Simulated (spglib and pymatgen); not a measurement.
Simulated powder pattern, Co Kα, λ = 1.79026 Å (kinematic, ideal powder, no thermal factors, no anomalous dispersion; the 14 strongest lines at most, above 1 %, up to 2θ = 90°):

| 2θ (°) | I/Imax (%) |
|---|---|
| 23.01 | 9.1 |
| 32.77 | 10.0 |
| 36.77 | 15 |
| 40.42 | 8.9 |
| 47.02 | 100 |
| 50.07 | 6.7 |
| 52.98 | 6.8 |
| 58.50 | 4.7 |
| 68.69 | 13 |
| 71.12 | 6.7 |
| 78.21 | 9.5 |
| 82.84 | 4.2 |
| 87.41 | 26 |
| 89.70 | 3.2 |

Problem. Which structure gives this pattern?
A. Er2Mg2Ru, I4/mmm (No. 139), a = b = 3.3745 Å, c = 20.7591 Å, α = β = γ = 90.00°
B. ErGa3Ru, Pm-3m (No. 221), a = b = c = 6.3464 Å, α = β = γ = 90.00°
C. Er(PRu)2, I4/mmm (No. 139), a = b = 4.0275 Å, c = 9.4369 Å, α = β = γ = 90.00°
D. TbGa3Ru, Pm-3m (No. 221), a = b = c = 6.3918 Å, α = β = γ = 90.00°

Solution. B, ErGa3Ru, Pm-3m (No. 221), a = b = c = 6.3464 Å, α = β = γ = 90.00°

Other candidates: Er(PRu)2, DFT-relaxed, Materials Project mp-12058; Er2Mg2Ru, DFT-relaxed, Materials Project mp-1070135; TbGa3Ru, DFT-relaxed, Materials Project mp-1104461.

Structure: Materials Project mp-1103943, relaxed with DFT. By spglib and pymatgen, symprec 0.01 Å.
